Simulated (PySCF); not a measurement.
BHN, SMILES N=[B] (connectivity only; charge and spin as stated), charge +1, multiplicity 1.

The structure is a stationary point at r2SCAN-D4/def2-TZVPD. The spin state was assumed, not searched. The isomer is the one that the SMILES or the coordinates give; other isomers of the formula were not compared.

Vertical ionisation energy (IE) and electron affinity (EA) in eV. Rows of orbital energies are one-electron estimates. Where ΔSCF, EOM or ADC give a negative EA the extra electron is unbound and the value depends on the basis.

```
level                                             IE     EA
---------------------------------------------  -----  -----
−ε(HOMO), −ε(LUMO), r2SCAN/def2-TZVPD (PySCF)  16.09  14.92
−ε(HOMO), −ε(LUMO), ωB97X/def2-TZVPD (PySCF)   19.73  11.36
EOM-CCSD/aug-cc-pVDZ (PySCF)                   20.49  11.76
ADC(2)/aug-cc-pVDZ (PySCF)                     19.90  12.23
```

Computed lowest 1s main lines (those of the lightest heavy element) from CVS-ADC(2)-x/aug-cc-pVDZ (PySCF, non-relativistic), with pole strengths:
211.9 eV (1.54).

### Question
Beyond the first one, list the lowest photoelectron lines from ADC(2)/aug-cc-pVDZ (PySCF 2.14.0) with their pole strengths (two spins summed). (An estimate is asked for; the answer gives what the named calculation found.)

### Answer
25.81 eV (1.72).
